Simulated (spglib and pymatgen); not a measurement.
Space group I4/mmm (No. 139); a = 4.6522 Å, b = 4.6522 Å, c = 11.3125 Å, α = 90.00°, β = 90.00°, γ = 90.00°

```json
[
 {"atom": "Sm", "site": "2a", "symmetry": "4/mmm", "x": "0.0000", "y": "0.0000", "z": "0.0000"},
 {"atom": "Bi", "site": "4d", "symmetry": "-4m2", "x": "0.0000", "y": "0.5000", "z": "0.2500"},
 {"atom": "Bi", "site": "2b", "symmetry": "4/mmm", "x": "0.0000", "y": "0.0000", "z": "0.5000"}
]
```

Question: Generate every atomic position in the conventional cell.

Answer: 8 atoms, in fractional coordinates:

```tsv
atom	x	y	z
Sm	0.0000	0.0000	0.0000
Sm	0.5000	0.5000	0.5000
Bi	0.0000	0.5000	0.2500
Bi	0.0000	0.5000	0.7500
Bi	0.5000	0.0000	0.2500
Bi	0.5000	0.0000	0.7500
Bi	0.0000	0.0000	0.5000
Bi	0.5000	0.5000	0.0000
```

The structure is the DFT-relaxed one (GGA, GGA+U or r2SCAN) of Materials Project entry mp-972658. Analysis: spglib and pymatgen, 0.01 Å.
